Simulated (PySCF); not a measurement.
AlF, SMILES [F][Al] (connectivity only; charge and spin as stated), neutral, multiplicity 1. Coordinates come from a PBE0-D3(BJ)/def2-TZVPD optimisation.

TDA-LC-ωPBE/def2-TZVPD (PySCF 2.14.0) puts the lowest singlet excitations at 5.62, 5.62, 6.92, 7.50, 8.31, 8.31 eV.

Problem. What are the lowest excitation roots from ADC(3)/aug-cc-pVDZ run with PySCF? (Estimate from the structure and the level; the computed values follow.)

Solution. 5.32, 5.32, 6.62, 7.13, 7.81, 7.81 eV. S1 differs by -0.30 eV (second minus first; roots are paired by order, and the bases may differ).
